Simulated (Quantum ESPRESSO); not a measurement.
```xyz
4
Lattice="4.5104 0.0000 0.0000 0.0000 4.5104 0.0000 0.0000 0.0000 6.8191" Properties=species:S:1:pos:R:3 pbc="T T T"
K      2.2552     2.2552     3.4095
Na     0.0000     0.0000     0.0000
I      2.2552     2.2552     0.0000
Cl     0.0000     0.0000     3.4095
```
Geometry: a computed entry of the Materials Project; it was not checked against measured cells. It is KNaICl in P4/mmm; whether this form has been observed was not checked. Stability against distortions was not tested.

A lattice sum over point charges, one formal value an element (K +1, Na +1, I -1, Cl -1), with no Sternheimer factor, costs far less than a self-consistent run. Taken along the main axis of each site's self-consistent tensor, it gives:

```tsv
site	V along that axis, point charges (a.u.)
K (atom 1)	0.003
Na (atom 2)	0.003
I (atom 3)	-0.003
Cl (atom 4)	-0.003
```

Q: How do the values of the PAW reconstruction of the field gradient on a scalar-relativistic PBE ground state (a modified build of Quantum ESPRESSO, JTH datasets) compare?

A: 
| site | Vzz, PAW (a.u.) | PAW over point charges |
|---|---|---|
| K | 0.064 | 20 |
| Na | 0.060 | 19 |
| I | -0.855 | 270 |
| Cl | 0.162 | -50 |
Along that axis the sign differs on Cl.  Cores are frozen. Against all-electron runs on small test molecules, this scheme's |Vzz| missed by +10 % on K, −3 to −9 % on Cl. Na, I had no test against all-electron runs. Spin–orbit coupling is left out, a limit on I.
